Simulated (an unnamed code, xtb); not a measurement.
One start, two levels: Al(Me)2(NH3), reference geometry (rough xTB geometry).

```xyz
13

Al     0.0900     1.0573     0.1815
C     -1.2947     0.6109    -1.2538
H     -0.9749     0.9357    -2.2507
H     -2.2417     1.1254    -1.0660
H     -1.5507    -0.4523    -1.3470
C     -0.0368     0.0312     1.9419
H      0.8893    -0.4709     2.2462
H     -0.8211    -0.7373     1.9432
H     -0.2918     0.7080     2.7636
N      1.4289    -0.4892    -0.6872
H      0.8903    -1.3410    -0.5591
H      2.3267    -0.6120    -0.2318
H      1.5865    -0.3657    -1.6808
```
Charge 0, spin multiplicity 2.

With GFN2-xTB in xtb the first stationary point (minimum) lies 0.26 kcal/mol below the start; the intended bonds are there, in a shape that is pyramidal, angles summing to 297°; point group Cs.

### Question
What does PBE0/def2-TZVP, unrestricted in the unnamed code give from the same start?

### Answer
The same connectivity: the first stationary point (minimum) lies 3.78 kcal/mol below the start; the intended bonds are there, in a shape that is pyramidal, angles summing to 315°; point group Cs.
Distances (Å): Al1–C2 1.987, Al1–C6 1.987, Al1–N10 2.094, C2–H3 1.095, C2–H4 1.095, C2–H5 1.098, C6–H7 1.095, C6–H8 1.098, C6–H9 1.095, N10–H11 1.018, N10–H12 1.015, N10–H13 1.015; angles (°): C2–Al1–C6 116.9, C2–Al1–N10 99.1, C6–Al1–N10 99.1, Al1–C2–H3 113.3, Al1–C2–H4 110.7, Al1–C2–H5 111.7, H3–C2–H4 106.5, H3–C2–H5 107.6, H4–C2–H5 106.6, Al1–C6–H7 113.3, Al1–C6–H8 111.7, Al1–C6–H9 110.7, H7–C6–H8 107.7, H7–C6–H9 106.5 (the first ones only). GFN2-xTB: This xTB method has no spin polarisation; the multiplicity only sets the occupations.
PBE0: <S²> = 0.75. Bonds are judged by distance (1.2 times the sum of covalent radii, 1.32 for bridging hydrogen, 1.5 where pieces are held stiffly; atoms across a flat four-ring of two O, N, S or halogen bridges, and doubly bridged s-block atoms, are not joined).
